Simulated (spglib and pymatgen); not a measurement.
Simulated powder pattern, Fe Kα, λ = 1.93735 Å (kinematic, ideal powder, no thermal factors, no anomalous dispersion; the 14 strongest lines at most, above 1 %, up to 2θ = 90°):

```json
[
 {"2θ (°)": "19.42", "I/Imax (%)": "40"},
 {"2θ (°)": "29.24", "I/Imax (%)": "100"},
 {"2θ (°)": "33.97", "I/Imax (%)": "46"},
 {"2θ (°)": "39.42", "I/Imax (%)": "24"},
 {"2θ (°)": "44.12", "I/Imax (%)": "24"},
 {"2θ (°)": "45.42", "I/Imax (%)": "98"},
 {"2θ (°)": "56.82", "I/Imax (%)": "23"},
 {"2θ (°)": "57.90", "I/Imax (%)": "32"},
 {"2θ (°)": "60.64", "I/Imax (%)": "14"},
 {"2θ (°)": "71.49", "I/Imax (%)": "18"},
 {"2θ (°)": "79.04", "I/Imax (%)": "15"},
 {"2θ (°)": "82.09", "I/Imax (%)": "19"},
 {"2θ (°)": "87.97", "I/Imax (%)": "22"},
 {"2θ (°)": "88.89", "I/Imax (%)": "16"}
]
```

Q: Which structure gives this pattern?
A. Ho3Mg, P4/mmm (No. 123), a = b = 3.5562 Å, c = 9.2490 Å, α = β = γ = 90.00°
B. MgS, P6₃mc (No. 186), a = b = 4.0346 Å, c = 6.4323 Å, α = β = 90.00°, γ = 120.00°
C. CeMg, C2/m (No. 12), a = 11.2093 Å, b = 3.3851 Å, c = 5.9437 Å, α = γ = 90.00°, β = 111.52°
D. HoMg3, P6₃/mmc (No. 194), a = b = 6.6328 Å, c = 5.1582 Å, α = β = 90.00°, γ = 120.00°

A: D, HoMg3, P6₃/mmc (No. 194), a = b = 6.6328 Å, c = 5.1582 Å, α = β = 90.00°, γ = 120.00°

Other candidates: MgS, DFT-relaxed, Materials Project mp-1185942; CeMg, DFT-relaxed, Materials Project mp-1038816; Ho3Mg, DFT-relaxed, Materials Project mp-1224013.

Structure: Materials Project mp-1184888, relaxed with DFT. (spglib and pymatgen; tolerance 0.01 Å.)
